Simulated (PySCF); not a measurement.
Gas-phase reaction: 2 CH3F + CH3 + CH → 2 C2H5F

Computed with PySCF (xtb for GFN2) and rigid-rotor harmonic-oscillator thermochemistry at 1 bar. † marks an energy on the PBE0/def2-TZVP geometry and frequencies; other levels use their own. Open shells (unrestricted): CH3 (multiplicity 2), CH (multiplicity 2); the rest are closed-shell singlets. GFN2 has no spin-polarisation term. Spin-orbit splitting is ignored; it lowers the true energy and changes the entropy of CH. Warning, spin contamination: CH (BLYP/def2-TZVP†, PBE/def2-SVP, PBE/def2-TZVP†).

BLYP/def2-TZVP† gives ΔH°(298 K) = -774 kJ.

Task: What do GFN2-xTB, PBE/def2-TZVP†, PBE/def2-SVP give?

Result: GFN2-xTB: -982 kJ; PBE/def2-TZVP†: -843 kJ; PBE/def2-SVP: -878 kJ. For scale, ΔH°(298 K) is -774 kJ at this level, -825 kJ at ωB97M-V/def2-TZVP†, and runs from -991 to -774 kJ over the 14 levels computed.
